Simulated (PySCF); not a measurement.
Gas-phase reaction: 2 CH₃NH₂ + 5 C₂H₂ (acetylene) = 2 NH₂ + 4 C₃H₄ (cyclic)

Computed with PySCF (xtb for GFN2) and rigid-rotor harmonic-oscillator thermochemistry at 1 bar. 6-31G* has spherical d functions here. Open shells (unrestricted): NH₂ (multiplicity 2); the rest are closed-shell singlets. GFN2 has no spin-polarisation term. B3LYP is the form with VWN-RPA correlation. The harmonic model lacks anharmonicity and excited electronic states, which grow with temperature; levels with a mode under 35 cm⁻¹ are left out. Internal rotation in CH₃NH₂ is treated as a harmonic vibration of one conformer, which makes the entropy rough.

ΔH° and ΔS° at 298 K: B3LYP/6-31G* 289 kJ, -128 J/K; GFN2-xTB 515 kJ, -129 J/K; HF/6-31G* 253 kJ, -116 J/K.

Question: With the heat capacities included, give log10 K (1 bar) at 500, 600, 1000, 1400, 2500 K from B3LYP/6-31G*, GFN2-xTB, HF/6-31G*.

Answer: 
| T (K) | B3LYP/6-31G* | GFN2-xTB | HF/6-31G* |
|---|---|---|---|
| 500 | -37.1 | -60.8 | -32.7 |
| 600 | -32.2 | -51.9 | -28.4 |
| 1000 | -22.6 | -34.3 | -19.9 |
| 1400 | -18.5 | -26.8 | -16.3 |
| 2500 | -14.0 | -18.5 | -12.3 |
